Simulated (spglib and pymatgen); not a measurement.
## Tb2(Ga3Ru)3 in Cmcm

Space group Cmcm (No. 63); a = 12.7391 Å, b = 7.5275 Å, c = 9.6791 Å, α = β = γ = 90.00°

```json
[
 {"atom": "Tb", "site": "8g", "symmetry": "..m", "x": "0.3387", "y": "0.3363", "z": "0.2500"},
 {"atom": "Ga", "site": "4c", "symmetry": "m2m", "x": "0.0000", "y": "0.1343", "z": "0.2500"},
 {"atom": "Ga", "site": "16h", "symmetry": "1", "x": "0.1635", "y": "0.1752", "z": "0.0760"},
 {"atom": "Ga", "site": "8f", "symmetry": "m..", "x": "0.0000", "y": "0.6609", "z": "0.0613"},
 {"atom": "Ga", "site": "8g", "symmetry": "..m", "x": "0.1069", "y": "0.4464", "z": "0.2500"},
 {"atom": "Ru", "site": "8e", "symmetry": "2..", "x": "0.3234", "y": "0.0000", "z": "0.0000"},
 {"atom": "Ru", "site": "4a", "symmetry": "2/m..", "x": "0.0000", "y": "0.0000", "z": "0.0000"}
]
```

Problem. How many optical modes are there at Γ, of which symmetry, and which show in IR and Raman spectra?

Solution. Point group mmm, 28 atoms in the primitive cell, 84 modes. Γ = 11Ag + 11B1g + 8B2g + 9B3g + 8Au + 12B1u + 14B2u + 11B3u. Acoustic: B1u + B2u + B3u. IR active: 11B1u + 13B2u + 10B3u. Raman active: 11Ag + 11B1g + 8B2g + 9B3g. Silent: 8Au. (Labels as in phonopy's character tables, standard setting.)

Problem. State what symmetry allows for the dielectric, piezoelectric and elastic tensors.

Solution. 
- Point group = mmm
- Centre of inversion = yes
- Chiral (Sohncke) group = no
- Spontaneous polarisation = forbidden
- Dielectric tensor = 3 independent; non-zero ε11, ε22, ε33
- Piezoelectric tensor = all zero
- Elastic tensor = 9 independent; non-zero C11, C12, C13, C22, C23, C33, C44, C55, C66

(Cartesian frame: a along x, b in the xy plane; Voigt indices.)

The structure is the DFT-relaxed one (GGA, GGA+U or r2SCAN) of Materials Project entry mp-1208714. Worked out with spglib and pymatgen to 0.01 Å.
